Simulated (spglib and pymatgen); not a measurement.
Space group I4₁/amd, origin choice 1 (No. 141); a = b = 7.285 Å, c = 6.414 Å, α = β = γ = 90.00°

| atom | site | symmetry | x | y | z |
|---|---|---|---|---|---|
| Yb | 4a | -4m2 | 0.0000 | 0.0000 | 0.0000 |
| V | 4b | -4m2 | 0.0000 | 0.0000 | 0.5000 |
| O | 16h | .m. | 0.3132 | 0.0000 | 0.0816 |

Task: Which lines does a powder of this crystal give with Cu Kα radiation (λ = 1.54184 Å)?

Result: Simulated powder pattern, Cu Kα, λ = 1.54184 Å (kinematic, ideal powder, no thermal factors, no anomalous dispersion; the 30 strongest lines at most, above 1 %, up to 2θ = 90°):

```csv
2θ (°),d (Å),I/Imax (%),hkl
18.43,4.814,45,(101)
24.44,3.643,100,(200)
30.78,2.905,18,(211)
32.90,2.722,76,(112)
34.83,2.576,23,(220)
37.36,2.407,2.7,(202)
39.69,2.271,16,(301)
44.15,2.051,11,(103)
47.16,1.927,16,(321)
48.67,1.871,62,(312)
50.08,1.821,17,(400)
51.10,1.787,7.0,(213)
53.82,1.703,5.5,(411)
56.49,1.629,15,(420)
57.43,1.605,3.1,(303)
57.47,1.603,3.4,(004)
61.23,1.514,18,(332)
63.38,1.468,12,(204)
65.72,1.421,7.5,(431)+(501)
68.95,1.362,4.0,(413)
68.99,1.361,11,(224)
72.42,1.305,15,(512)
73.54,1.288,4.1,(440)
78.83,1.214,4.7,(600)
79.63,1.204,3.8,(503)+(433)
79.67,1.203,6.0,(404)
80.46,1.194,3.3,(215)
82.94,1.164,12,(532)
84.02,1.152,5.9,(620)
84.85,1.143,12,(424)
```

Structure: Materials Project mp-18799, relaxed with DFT. By spglib and pymatgen, symprec 0.01 Å.
